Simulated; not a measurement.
Converging the k-point mesh: Cs₂CaBr₄ (I4mm, 7 atoms in the cell)

```yaml
crystal:
  lattice:
    - [-2.85366, 2.85366, 9.10605]
    - [2.85366, -2.85366, 9.10605]
    - [2.85366, 2.85366, -9.10605]
  atoms:
    - { symbol: Cs, position: [0.36058, 0.36058, 0.00000] }
    - { symbol: Cs, position: [0.64216, 0.64216, 0.00000] }
    - { symbol: Ca, position: [0.00000, 0.00000, 0.00000] }
    - { symbol: Br, position: [0.15968, 0.15968, 0.00000] }
    - { symbol: Br, position: [0.84032, 0.84032, 0.00000] }
    - { symbol: Br, position: [0.50000, 0.00000, 0.50000] }
    - { symbol: Br, position: [0.00000, 0.50000, 0.50000] }
```

Method: LDA (PW92), default PAW files made with PBE (plane waves).

Base settings: basis.ecutwfc = 420 eV; kpoints.mp_grid.grid = 3 3 3; hamiltonian.xc = lda; hamiltonian.pseudopotentials = {kind: paw} (the program's default PAW files); scf.occupations.method = fermi_dirac; scf.occupations.width = 0.02 eV.

The second cell is the first with its lattice scaled by 0.98.

Only quantities that move along the ladder and can be compared are tabulated.

The count of work is k-points × plane waves × bands × iterations; it is no time. Core times come from one kind of shared machine, to one figure; runs under 30 s give none.

The starting cell comes from a database of computed structures (which also holds hypothetical and non-ambient phases and stackings), without a prior relaxation at this level. Its lattice was rescaled by up to half a per cent. One atom was moved a little off its site on purpose. The program's pressure includes its estimate of the finite-basis (Pulay) stress.

| kpoints.mp_grid.grid | free energy less the last step's (meV/atom) | energy of the compressed cell less the first (meV/atom) | pressure (GPa) | gap on the mesh (eV) | count of work / last | core time / last (rough) |
|---|---|---|---|---|---|---|
| 2 2 2 | 7.68 | -24.07 | -1.96 | 3.957 | 0.0083 | – |
| 3 3 3 | 0.45 | -25.41 | -2.03 | 4.022 | 0.013 | – |
| 4 4 4 | 0.04 | -25.51 | -2.04 | 3.960 | 0.027 | – |
| 5 5 5 | 0.00 | -25.52 | -2.04 | 3.986 | 0.037 | – |
| 6 6 6 | 0.00 | -25.52 | -2.04 | 3.960 | 0.062 | – |
| 7 7 7 | 0.00 | -25.52 | -2.04 | 3.974 | 0.083 | 0.1 |
| 8 8 8 | 0.00 | -25.52 | -2.04 | 3.960 | 0.12 | 0.1 |
| 9 9 9 | 0.00 | -25.52 | -2.04 | 3.968 | 0.16 | 0.1 |
| 10 10 10 | 0.00 | -25.52 | -2.04 | 3.960 | 0.21 | 0.2 |
| 11 11 11 | 0.00 | -25.52 | -2.04 | 3.966 | 0.26 | 0.3 |
| 12 12 12 | 0.00 | -25.52 | -2.04 | 3.960 | 0.34 | 0.6 |
| 13 13 13 | 0.00 | -25.52 | -2.04 | 3.964 | 0.41 | 0.3 |
| 14 14 14 | 0.00 | -25.52 | -2.04 | 3.960 | 0.51 | 0.5 |
| 16 16 16 | 0.00 | -25.52 | -2.04 | 3.960 | 0.73 | 0.5 |
| 18 18 18 | 0.00 | -25.52 | -2.04 | 3.960 | 1.0 | 1 |

Coarsest kpoints.mp_grid.grid that holds the pressure within 0.05 GPa of the last step, with all finer ones: 3 3 3, at 0.013 of the last step's count of work; the step before is off by 0.08 GPa.

Coarsest kpoints.mp_grid.grid that holds the free energy within 5 meV/atom of the last step, with all finer ones: 3 3 3, at 0.013 of the last step's count of work; the step before is off by 7.7 meV/atom.

Coarsest kpoints.mp_grid.grid that holds the energy of the compressed cell less the first within 1 meV/atom of the last step, with all finer ones: 3 3 3, at 0.013 of the last step's count of work; the step before is off by 1.4 meV/atom.

The gap on the mesh jumps up and down from mesh to mesh; it is no smooth measure of convergence.

Keys are those of the program.
